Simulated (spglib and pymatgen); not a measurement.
A powder of Y₁₂Al₇Si is tetragonal.

Simulated powder pattern, Cu Kα, λ = 1.54184 Å (kinematic, ideal powder, no thermal factors, no anomalous dispersion; the 18 strongest lines at most, above 1 %, up to 2θ = 90°):

```
2θ (°)  I/Imax (%)
------  ----------
23.41           27
23.98           15
24.42           23
26.73           14
28.03           15
31.93           24
31.99           90
32.36           36
32.70           40
33.76          100
34.08           18
34.17           23
35.43           18
36.20           29
53.04           25
55.07           20
55.35           19
60.91           20
```

Question: Index the lines and give the lattice centring and cell parameters.

Answer: Centring I, a = b = 11.736 Å, c = 15.203 Å, α = β = γ = 90.00°. Lines: 23.41° (004), 23.98° (310), 24.42° (213), 26.73° (312), 28.03° (321), 31.93° (224), 31.99° (411), 32.36° (330), 32.70° (323), 33.76° (314), 34.08° (215), 34.17° (420), 35.43° (006), 36.20° (413), 53.04° (417), 55.07° (624), 55.35° (710)+(550), 60.91° (714)+(554). The structure behind the pattern has space group I4/mcm (No. 140); the lines alone need not fix it.

Coordinates from mp-1207790 of the Materials Project (computed, not measured). (spglib and pymatgen; tolerance 0.01 Å.)
